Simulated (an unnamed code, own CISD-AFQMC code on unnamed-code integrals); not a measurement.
AlCl2, SMILES `[Cl][Al-][Cl]` (excited triplet) (charge -1, multiplicity 3). This triplet is an excited state, 1.88 eV above the relaxed singlet at the level frozen-core CCSD(T)/aug-cc-pVTZ // PBE0-D3(BJ)/def2-TZVPD (unnamed code).

Cartesian coordinates (Å):
```xyz
3

Cl    -1.8361    -0.4107     0.0000
Al    -0.0014     0.8150     0.0000
Cl     1.8375    -0.4043     0.0000
```
Charge -1, spin multiplicity 3.

Frozen-core correlation energies in aug-cc-pVDZ at a geometry from PBE0-D3(BJ)/def2-TZVPD, on an HF energy of -1161.06256 Ha (<S^2> = 2.00). Wave-function levels are from the unnamed code, the walk from an own CISD-AFQMC code on the unnamed code integrals (time step 0.005/Ha, trial state from CCSD amplitudes, largest double 0.02).

```json
[
 {"level": "MP2", "correlation energy (mHa)": "-337.0"},
 {"level": "CCSD", "correlation energy (mHa)": "-364.3"},
 {"level": "CCSD(T)", "correlation energy (mHa)": "-374.6"}
]
```

### Question
What correlation energy does phaseless AFQMC give, and where does it lie among these levels?

### Answer
-376.5 ± 0.3 mHa (one standard error). AFQMC minus each level: MP2 -39.5 mHa, CCSD -12.2 mHa, CCSD(T) -1.8 mHa.
